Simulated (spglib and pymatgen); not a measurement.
**CoF3 in P-1**

Space group P-1 (No. 2); a = 4.7632 Å, b = 4.7896 Å, c = 5.1488 Å, α = 63.02°, β = 62.70°, γ = 60.74°

```tsv
atom	site	symmetry	x	y	z
Co	1a	-1	0.0000	0.0000	0.0000
Co	1h	-1	0.5000	0.5000	0.5000
F	2i	1	0.2503	0.8763	0.2608
F	2i	1	0.6052	0.2563	0.2544
F	2i	1	0.1202	0.3849	0.7509
```

Q: Do the factor-group analysis of the Γ-point phonons.

A: Point group -1, 8 atoms in the primitive cell, 24 modes. Γ = 9Ag + 15Au. Acoustic: 3Au. IR active: 12Au. Raman active: 9Ag. Silent: none. (Labels as in phonopy's character tables, standard setting.)

Coordinates from mp-559473 of the Materials Project (computed, not measured). By spglib and pymatgen, symprec 0.01 Å.
